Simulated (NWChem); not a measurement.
Species: C₂H₄GeO₂; SMILES [Ge@H]1([OH])[O]C=[CH]1

```xyz
9

O     -0.2246     1.8275    -0.7108
Ge     0.1007     0.4042     0.3144
C      1.1064    -1.1237    -0.3030
C     -0.0849    -1.7951    -0.3083
O     -1.1581    -1.0339     0.0303
H     -0.1454     1.5957    -1.6559
H      0.0166     0.9603     1.7505
H      2.1264    -1.4686    -0.5014
H     -0.2882    -2.8591    -0.5406
```
Atoms are numbered in this order, from 1.

Program: NWChem. Pople sets run with spherical d functions. The geometry was optimised at PBE-D3(BJ)/def2-SVP. Total energies compare along this basis series because the functional is fixed.

```tsv
level	basis functions	energy (Ha)	highest occupied level (eV)	orbital gap (eV)	dipole (D)	relative time
PBE/STO-3G	42	-2278.4178	-1.72	4.56	1.12	1
PBE/3-21G	66	-2294.1788	-4.95	4.10	1.82	1
PBE/6-31G*	96	-2305.1855	-5.14	4.14	1.84	5
PBE/6-311G**	140	-2305.5100	-5.41	4.14	1.82	8
```

Times are rough ratios from one shared machine.
